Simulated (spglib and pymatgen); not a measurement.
Ho2CuGe6 structure problem

Space group Amm2 (No. 38); a = 4.085 Å, b = 4.060 Å, c = 21.439 Å, α = 90.00°, β = 90.00°, γ = 90.00°

| atom | site | symmetry | x | y | z |
|---|---|---|---|---|---|
| Ho | 2a | mm2 | 0.0000 | 0.0000 | 0.9956 |
| Ho | 2a | mm2 | 0.0000 | 0.0000 | 0.3307 |
| Cu | 2b | mm2 | 0.5000 | 0.5000 | 0.2759 |
| Ge | 2a | mm2 | 0.0000 | 0.0000 | 0.7149 |
| Ge | 2a | mm2 | 0.0000 | 0.0000 | 0.5984 |
| Ge | 2b | mm2 | 0.5000 | 0.5000 | 0.9566 |
| Ge | 2b | mm2 | 0.5000 | 0.5000 | 0.3842 |
| Ge | 2b | mm2 | 0.5000 | 0.5000 | 0.5977 |
| Ge | 2b | mm2 | 0.5000 | 0.5000 | 0.7150 |

Question: Compute the powder pattern for Ag Kα radiation (λ = 0.560885 Å).

Answer: Simulated powder pattern, Ag Kα, λ = 0.560885 Å (kinematic, ideal powder, no thermal factors, no anomalous dispersion; the 30 strongest lines at most, above 1 %, up to 2θ = 30°):

```json
[
 {"2θ (°)": "3.00", "d (Å)": "10.719", "I/Imax (%)": "8.8", "hkl": "(002)"},
 {"2θ (°)": "6.00", "d (Å)": "5.360", "I/Imax (%)": "4.0", "hkl": "(004)"},
 {"2θ (°)": "9.11", "d (Å)": "3.530", "I/Imax (%)": "11", "hkl": "(013)"},
 {"2θ (°)": "9.90", "d (Å)": "3.249", "I/Imax (%)": "7.7", "hkl": "(104)"},
 {"2θ (°)": "11.97", "d (Å)": "2.690", "I/Imax (%)": "22", "hkl": "(106)"},
 {"2θ (°)": "12.01", "d (Å)": "2.680", "I/Imax (%)": "13", "hkl": "(008)"},
 {"2θ (°)": "12.05", "d (Å)": "2.671", "I/Imax (%)": "100", "hkl": "(113)"},
 {"2θ (°)": "13.17", "d (Å)": "2.445", "I/Imax (%)": "10", "hkl": "(017)"},
 {"2θ (°)": "13.47", "d (Å)": "2.391", "I/Imax (%)": "22", "hkl": "(115)"},
 {"2θ (°)": "15.03", "d (Å)": "2.144", "I/Imax (%)": "4.0", "hkl": "(0 0 10)"},
 {"2θ (°)": "15.36", "d (Å)": "2.098", "I/Imax (%)": "16", "hkl": "(117)"},
 {"2θ (°)": "15.69", "d (Å)": "2.055", "I/Imax (%)": "19", "hkl": "(019)"},
 {"2θ (°)": "15.78", "d (Å)": "2.043", "I/Imax (%)": "25", "hkl": "(200)"},
 {"2θ (°)": "15.88", "d (Å)": "2.030", "I/Imax (%)": "25", "hkl": "(020)"},
 {"2θ (°)": "16.99", "d (Å)": "1.898", "I/Imax (%)": "5.8", "hkl": "(1 0 10)+(024)"},
 {"2θ (°)": "18.25", "d (Å)": "1.768", "I/Imax (%)": "4.0", "hkl": "(213)"},
 {"2θ (°)": "19.73", "d (Å)": "1.637", "I/Imax (%)": "8.7", "hkl": "(1 0 12)"},
 {"2θ (°)": "19.88", "d (Å)": "1.625", "I/Imax (%)": "6.9", "hkl": "(208)"},
 {"2θ (°)": "19.94", "d (Å)": "1.620", "I/Imax (%)": "11", "hkl": "(126)"},
 {"2θ (°)": "19.96", "d (Å)": "1.618", "I/Imax (%)": "6.9", "hkl": "(028)"},
 {"2θ (°)": "20.01", "d (Å)": "1.614", "I/Imax (%)": "5.7", "hkl": "(1 1 11)"},
 {"2θ (°)": "20.61", "d (Å)": "1.568", "I/Imax (%)": "5.9", "hkl": "(217)"},
 {"2θ (°)": "22.33", "d (Å)": "1.449", "I/Imax (%)": "14", "hkl": "(219)"},
 {"2θ (°)": "22.46", "d (Å)": "1.440", "I/Imax (%)": "18", "hkl": "(220)"},
 {"2θ (°)": "23.34", "d (Å)": "1.386", "I/Imax (%)": "4.0", "hkl": "(1 2 10)"},
 {"2θ (°)": "25.31", "d (Å)": "1.280", "I/Imax (%)": "8.9", "hkl": "(1 1 15)"},
 {"2θ (°)": "25.43", "d (Å)": "1.274", "I/Imax (%)": "8.0", "hkl": "(1 2 12)"},
 {"2θ (°)": "25.50", "d (Å)": "1.270", "I/Imax (%)": "12", "hkl": "(313)"},
 {"2θ (°)": "25.55", "d (Å)": "1.268", "I/Imax (%)": "6.5", "hkl": "(228)"},
 {"2θ (°)": "25.63", "d (Å)": "1.264", "I/Imax (%)": "12", "hkl": "(133)"}
]
```

The structure is the DFT-relaxed one (GGA, GGA+U or r2SCAN) of Materials Project entry mp-1101077. Analysis: spglib and pymatgen, 0.01 Å.
